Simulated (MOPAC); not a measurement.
Job for MOPAC: PM7 on C4H12O (a complex).

```
PM7 1SCF PRECISE CHARGE=0 THREADS=1
C4H12O

C     -0.02375127 1     0.08596840 1     0.25668292 1
H      0.55077400 1     0.99697045 1     0.42465602 1
H     -0.02841226 1    -0.51652915 1     1.16365932 1
H     -1.04657232 1     0.35039658 1    -0.01038878 1
H      0.42698342 1    -0.47678037 1    -0.56030286 1
C      1.26290998 1     0.73064901 1     4.19209354 1
C      0.00254116 1    -0.08617444 1     4.44255746 1
C     -1.26316854 1     0.67224084 1     4.08966354 1
O     -0.00439533 1    -1.28075827 1     3.65004280 1
H      1.26808570 1     1.63456953 1     4.80477413 1
H      1.32355346 1     1.02115219 1     3.14184991 1
H      2.15886614 1     0.15610316 1     4.44195522 1
H     -0.03619958 1    -0.36393121 1     5.50491189 1
H     -2.13990756 1     0.04602197 1     4.25604010 1
H     -1.24636192 1     0.96838343 1     3.03943356 1
H     -1.35478955 1     1.56975446 1     4.70333506 1
H      0.80869265 1    -1.76797542 1     3.82129406 1
```

The log:

```
*******************************************************************************
 **                                                                           **
 **                              MOPAC v23.2.5                                **
 **                                                                           **
 *******************************************************************************
 ** MOPAC's Digital Object Identifier: https://doi.org/10.5281/zenodo.6511958 **
 **                                                                           **
 ** Please cite the open-source release paper for use of this MOPAC version:  **
 ** J. E. Moussa and J. J. P. Stewart (2026)                                  **
 ** MOPAC: An open-source semiempirical molecular orbital program             **
 ** J. Open Source Softw., 11(119), 8025, https://doi.org/10.21105/joss.08025 **
 *******************************************************************************

                              PM7 CALCULATION RESULTS

 *******************************************************************************
 *  PM7        - The PM7 Hamiltonian to be used
 *
 *
 *
 *                 CHARGE ON SYSTEM = 0
 *
 *
 *
 *  PRECISE    - TIGHTER CRITERIA TO BE USED
 *  1SCF       - DO 1 SCF AND THEN STOP
 *  THREADS=1  - MULTI-THREADING NOT USED
 *  T=         - A TIME OF 172800.0 SECONDS REQUESTED
 *  DUMP=N     - RESTART FILE WRITTEN EVERY 7200.0 SECONDS REQUESTED
 *******************************************************************************
PM7 1SCF PRECISE CHARGE=0 THREADS=1
 C4H12O

   ATOM   CHEMICAL          X               Y               Z
  NUMBER   SYMBOL      (ANGSTROMS)     (ANGSTROMS)     (ANGSTROMS)

     1       C         -0.02375127  *   0.08596840  *   0.25668292  *
     2       H          0.55077400  *   0.99697045  *   0.42465602  *
     3       H         -0.02841226  *  -0.51652915  *   1.16365932  *
     4       H         -1.04657232  *   0.35039658  *  -0.01038878  *
     5       H          0.42698342  *  -0.47678037  *  -0.56030286  *
     6       C          1.26290998  *   0.73064901  *   4.19209354  *
     7       C          0.00254116  *  -0.08617444  *   4.44255746  *
     8       C         -1.26316854  *   0.67224084  *   4.08966354  *
     9       O         -0.00439533  *  -1.28075827  *   3.65004280  *
    10       H          1.26808570  *   1.63456953  *   4.80477413  *
    11       H          1.32355346  *   1.02115219  *   3.14184991  *
    12       H          2.15886614  *   0.15610316  *   4.44195522  *
    13       H         -0.03619958  *  -0.36393121  *   5.50491189  *
    14       H         -2.13990756  *   0.04602197  *   4.25604010  *
    15       H         -1.24636192  *   0.96838343  *   3.03943356  *
    16       H         -1.35478955  *   1.56975446  *   4.70333506  *
    17       H          0.80869265  *  -1.76797542  *   3.82129406  *



          CARTESIAN COORDINATES

    NO.       ATOM           X           Y           Z

     1         C         -0.0238      0.0860      0.2567
     2         H          0.5508      0.9970      0.4247
     3         H         -0.0284     -0.5165      1.1637
     4         H         -1.0466      0.3504     -0.0104
     5         H          0.4270     -0.4768     -0.5603
     6         C          1.2629      0.7306      4.1921
     7         C          0.0025     -0.0862      4.4426
     8         C         -1.2632      0.6722      4.0897
     9         O         -0.0044     -1.2808      3.6500
    10         H          1.2681      1.6346      4.8048
    11         H          1.3236      1.0212      3.1418
    12         H          2.1589      0.1561      4.4420
    13         H         -0.0362     -0.3639      5.5049
    14         H         -2.1399      0.0460      4.2560
    15         H         -1.2464      0.9684      3.0394
    16         H         -1.3548      1.5698      4.7033
    17         H          0.8087     -1.7680      3.8213

 General Reference for PM7:
 "Optimization of Parameters for Semiempirical Methods VI: More Modifications to the
 NDDO Approximations and Re-optimization of Parameters", J. J. P. Stewart, J. Mol. Mod., 1:32, 19 (2013)
 https://link.springer.com/article/10.1007/s00894-012-1667-x

           Empirical Formula: C4 H12 O  =    17 atoms



      MOLECULAR POINT GROUP   :   C1


      RHF CALCULATION, NO. OF DOUBLY OCCUPIED LEVELS = 17


 -------------------------------------------------------------------------------
 PM7 1SCF PRECISE CHARGE=0 THREADS=1
 C4H12O



     1SCF WAS SPECIFIED, SO BFGS WAS NOT USED
     SCF FIELD WAS ACHIEVED


                              PM7 CALCULATION
                                                       MOPAC v23.2.5 Linux




          FINAL HEAT OF FORMATION =        -80.06594 KCAL/MOL =    -334.99589 KJ/MOL


          COSMO AREA              =        145.24 SQUARE ANGSTROMS
          COSMO VOLUME            =        132.44 CUBIC ANGSTROMS

          IONIZATION POTENTIAL    =         10.569262 EV
          HOMO LUMO ENERGIES (EV) =        -10.569  2.959
          NO. OF FILLED LEVELS    =         17
          MOLECULAR WEIGHT        =         76.1382         POINT GROUP:  C1

          MOLECULAR DIMENSIONS (Angstroms)

            Atom       Atom       Distance
            H    13    H     5     6.08392
            H    14    H    12     4.30193
            H    16    H    17     3.37140


          SCF CALCULATIONS        =          1





   ATOM   CHEMICAL          X               Y               Z
  NUMBER   SYMBOL      (ANGSTROMS)     (ANGSTROMS)     (ANGSTROMS)

     1       C         -0.02375127  *   0.08596840  *   0.25668292  *
     2       H          0.55077400  *   0.99697045  *   0.42465602  *
     3       H         -0.02841226  *  -0.51652915  *   1.16365932  *
     4       H         -1.04657232  *   0.35039658  *  -0.01038878  *
     5       H          0.42698342  *  -0.47678037  *  -0.56030286  *
     6       C          1.26290998  *   0.73064901  *   4.19209354  *
     7       C          0.00254116  *  -0.08617444  *   4.44255746  *
     8       C         -1.26316854  *   0.67224084  *   4.08966354  *
     9       O         -0.00439533  *  -1.28075827  *   3.65004280  *
    10       H          1.26808570  *   1.63456953  *   4.80477413  *
    11       H          1.32355346  *   1.02115219  *   3.14184991  *
    12       H          2.15886614  *   0.15610316  *   4.44195522  *
    13       H         -0.03619958  *  -0.36393121  *   5.50491189  *
    14       H         -2.13990756  *   0.04602197  *   4.25604010  *
    15       H         -1.24636192  *   0.96838343  *   3.03943356  *
    16       H         -1.35478955  *   1.56975446  *   4.70333506  *
    17       H          0.80869265  *  -1.76797542  *   3.82129406  *

                             CARTESIAN COORDINATES

   1    C       -0.023751270     0.085968400     0.256682920
   2    H        0.550774000     0.996970450     0.424656020
   3    H       -0.028412260    -0.516529150     1.163659320
   4    H       -1.046572320     0.350396580    -0.010388780
   5    H        0.426983420    -0.476780370    -0.560302860
   6    C        1.262909980     0.730649010     4.192093540
   7    C        0.002541160    -0.086174440     4.442557460
   8    C       -1.263168540     0.672240840     4.089663540
   9    O       -0.004395330    -1.280758270     3.650042800
  10    H        1.268085700     1.634569530     4.804774130
  11    H        1.323553460     1.021152190     3.141849910
  12    H        2.158866140     0.156103160     4.441955220
  13    H       -0.036199580    -0.363931210     5.504911890
  14    H       -2.139907560     0.046021970     4.256040100
  15    H       -1.246361920     0.968383430     3.039433560
  16    H       -1.354789550     1.569754460     4.703335060
  17    H        0.808692650    -1.767975420     3.821294060


           Empirical Formula: C4 H12 O  =    17 atoms



      MOLECULAR POINT GROUP   :   C1


                  EIGENVALUES
 -29.85888 -27.21430 -24.63740 -24.26969 -20.17848 -17.50833 -15.70367 -15.23334
 -13.74785 -13.47678 -13.44222 -13.39036 -13.31417 -12.94280 -12.59639 -11.86598
 -10.56926   2.95935   3.95741   4.18948   5.43794   5.51019   5.72618   5.82515
   5.99260   6.10451   6.13383   6.13751   6.31887   6.77421   7.03981   7.69000


              NET ATOMIC CHARGES AND DIPOLE CONTRIBUTIONS

  ATOM NO.   TYPE          CHARGE      No. of ELECS.   s-Pop       p-Pop
    1          C          -0.611805        4.6118     1.04802     3.56378
    2          H           0.143917        0.8561     0.85608
    3          H           0.169380        0.8306     0.83062
    4          H           0.148967        0.8510     0.85103
    5          H           0.149548        0.8505     0.85045
    6          C          -0.508718        4.5087     1.06070     3.44802
    7          C           0.190524        3.8095     1.07111     2.73837
    8          C          -0.472458        4.4725     1.05473     3.41773
    9          O          -0.558582        6.5586     1.85264     4.70595
   10          H           0.155213        0.8448     0.84479
   11          H           0.163482        0.8365     0.83652
   12          H           0.147134        0.8529     0.85287
   13          H           0.105250        0.8948     0.89475
   14          H           0.160893        0.8391     0.83911
   15          H           0.162164        0.8378     0.83784
   16          H           0.148252        0.8517     0.85175
   17          H           0.306840        0.6932     0.69316
 DIPOLE           X         Y         Z       TOTAL
 POINT-CHG.     0.875     1.220     1.433     2.076
 HYBRID         0.313    -0.191    -0.169     0.404
 SUM            1.188     1.028     1.264     2.017


          ATOMIC ORBITAL ELECTRON POPULATIONS

     Atom    s        px        py        pz
    1  C   1.04802   1.18195   1.18638   1.19545
    2  H   0.85608
    3  H   0.83062
    4  H   0.85103
    5  H   0.85045
    6  C   1.06070   1.10374   1.15212   1.19215
    7  C   1.07111   0.94004   0.82110   0.97723
    8  C   1.05473   1.09498   1.13865   1.18409
    9  O   1.85264   1.52748   1.44896   1.72951
   10  H   0.84479
   11  H   0.83652
   12  H   0.85287
   13  H   0.89475
   14  H   0.83911
   15  H   0.83784
   16  H   0.85175
   17  H   0.69316

 **********************
 *                    *
 * JOB ENDED NORMALLY *
 *                    *
 **********************




 == MOPAC DONE ==
```

The run finished.

Cost: roughly 0.03 core-seconds.
